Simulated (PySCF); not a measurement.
Gas-phase reaction: Ga2F6 + 2 Cl2 = 2 GaF + 4 ClF

Computed with PySCF and rigid-rotor harmonic-oscillator thermochemistry at 1 bar. † marks an energy on the PBE0/def2-TZVP geometry and frequencies. MP2 and CCSD(T) freeze the core. All species are closed-shell singlets. B3LYP is the form with VWN-RPA correlation. Ga: all electrons, no relativistic terms. Ga2F6: computed as isolated molecules; such fragments, hydroxides, amides, oligomers or adducts are transient or little studied in the gas. MP2 isn't extrapolated to the basis-set limit; its ΔH°(298 K) is 1437.3 kJ in def2-SVP and 1384.1 kJ in def2-TZVPP. CCSD(T) isn't extrapolated to the basis-set limit. The harmonic model lacks anharmonicity and excited electronic states, which grow with temperature; levels with a mode under 35 cm⁻¹ are left out. Soft modes under 120 cm⁻¹ make the harmonic entropy rough for Ga2F6.

```
level               ΔE electronic, kJ  ΔH°(298 K), kJ  ΔS°(298 K), J/K  ΔG°(600 K), kJ
------------------  -----------------  --------------  ---------------  --------------
B3LYP/def2-TZVP†                 1170            1157              452             888
BLYP/def2-TZVP†                  1083            1070              452             802
CCSD(T)/def2-SVP†                1368            1355              452            1086
HF/def2-TZVP†                    1338            1325              452            1057
MP2/def2-SVP†                    1450            1437              452            1169
MP2/def2-TZVPP†                  1397            1384              452            1116
PBE/def2-TZVP†                   1157            1144              452             876
LDA/def2-TZVP†                   1269            1256              452             988
ωB97X-V/def2-TZVP†               1276            1263              452             995
```
ΔH° is lowest at BLYP/def2-TZVP† and highest at MP2/def2-SVP†. No reference value is set beside these.
